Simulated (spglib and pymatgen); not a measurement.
# DyMg$_{3}$: one structure

This cell was written in a non-standard basis with a shifted origin.

```xyz
8
Lattice="-9.9991 5.7730 0.0000 3.3330 -5.7730 0.0000 -3.3330 -5.7730 5.1538" Properties=species:S:1:pos:R:3 pbc="T T T"
Dy    -0.9902    -6.4149     2.5564
Dy    -0.9901   -10.2636     5.1333
Mg    -6.0285    -3.5061     2.5564
Mg    -7.6562    -4.4458     5.1333
Mg    -2.6178    -3.5061     2.5564
Mg    -2.6955    -7.3996     5.1333
Mg    -7.6562    -0.6869     2.5564
Mg    -5.9508    -7.3996     5.1333
```

Q: What is the symmetry of this crystal? Give space group, standard cell and sites.

A: Hexagonal, point group 6/mmm, Pearson symbol hP8; the primitive cell holds 8 atoms. Sites, in one of the equivalent choices of origin:

Space group P6₃/mmc (No. 194); a = 6.6661 Å, b = 6.6661 Å, c = 5.1538 Å, α = 90.00°, β = 90.00°, γ = 120.00°

```json
[
 {"atom": "Dy", "site": "2d", "symmetry": "-6m2", "x": "0.6667", "y": "0.3333", "z": "0.2500"},
 {"atom": "Mg", "site": "6h", "symmetry": "mm2", "x": "0.1628", "y": "0.3256", "z": "0.2500"}
]
```

Coordinates from mp-1183817 of the Materials Project (computed, not measured). Worked out with spglib and pymatgen to 0.01 Å.
